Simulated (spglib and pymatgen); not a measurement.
Space group P-1 (No. 2); a = 5.962 Å, b = 5.962 Å, c = 8.427 Å, α = 90.16°, β = 90.18°, γ = 90.22°

```csv
atom,site,symmetry,x,y,z
Ba,2i,1,0.5175,0.5042,0.2497
Sr,2i,1,0.0232,0.9968,0.2508
Dy,1d,-1,0.5000,0.0000,0.0000
Dy,1g,-1,0.0000,0.5000,0.5000
Sb,1c,-1,0.0000,0.5000,0.0000
Sb,1f,-1,0.5000,0.0000,0.5000
O,2i,1,0.2058,0.2341,0.9686
O,2i,1,0.2852,0.7415,0.4724
O,2i,1,0.2601,0.7128,0.0290
O,2i,1,0.2316,0.2038,0.5298
O,2i,1,0.0038,0.5635,0.7641
O,2i,1,0.4851,0.0482,0.2636
```

Q: Which lines does a powder of this crystal give with Cu Kα radiation (λ = 1.54184 Å)?

A: Simulated powder pattern, Cu Kα, λ = 1.54184 Å (kinematic, ideal powder, no thermal factors, no anomalous dispersion; the 30 strongest lines at most, above 1 %, up to 2θ = 90°):

| 2θ (°) | d (Å) | I/Imax (%) | hkl |
|---|---|---|---|
| 21.03 | 4.224 | 3.4 | (1 -1 0) |
| 21.08 | 4.214 | 3.2 | (002) |
| 21.12 | 4.207 | 3.3 | (110) |
| 29.95 | 2.983 | 100 | (-1 1 2)+(1 -1 2) |
| 29.98 | 2.981 | 66 | (200)+(020) |
| 30.08 | 2.971 | 33 | (112) |
| 42.82 | 2.112 | 19 | (2 -2 0) |
| 42.93 | 2.107 | 19 | (004) |
| 43.00 | 2.104 | 19 | (220) |
| 53.13 | 1.724 | 14 | (1 -3 2)+(-3 1 2) |
| 53.16 | 1.723 | 15 | (0 -2 4)+(-2 0 4) |
| 53.21 | 1.722 | 21 | (-1 3 2)+(1 3 -2) |
| 53.22 | 1.721 | 6.3 | (3 -1 2) |
| 53.32 | 1.718 | 6.7 | (024) |
| 53.33 | 1.718 | 7.0 | (204) |
| 53.36 | 1.717 | 7.4 | (132) |
| 53.37 | 1.717 | 6.7 | (312) |
| 62.24 | 1.492 | 11 | (-2 2 4)+(2 2 -4) |
| 62.25 | 1.491 | 5.6 | (2 -2 4) |
| 62.29 | 1.491 | 5.5 | (040) |
| 62.30 | 1.490 | 5.4 | (400) |
| 62.52 | 1.486 | 5.5 | (224) |
| 70.53 | 1.335 | 8.4 | (3 -3 2)+(2 -4 0) |
| 70.68 | 1.333 | 3.0 | (-1 1 6) |
| 70.79 | 1.331 | 5.6 | (240)+(420) |
| 78.50 | 1.218 | 5.3 | (0 -4 4)+(-4 0 4) |
| 86.22 | 1.128 | 3.5 | (1 -5 2)+(-5 1 2) |
| 86.24 | 1.128 | 5.3 | (-3 1 6)+(1 3 -6) |
| 86.29 | 1.127 | 3.7 | (2 4 -4)+(4 2 -4) |
| 86.34 | 1.127 | 5.3 | (-1 5 2)+(1 5 -2) |

The structure is the DFT-relaxed one (GGA, GGA+U or r2SCAN) of Materials Project entry mp-1518907. Analysis: spglib and pymatgen, 0.01 Å.
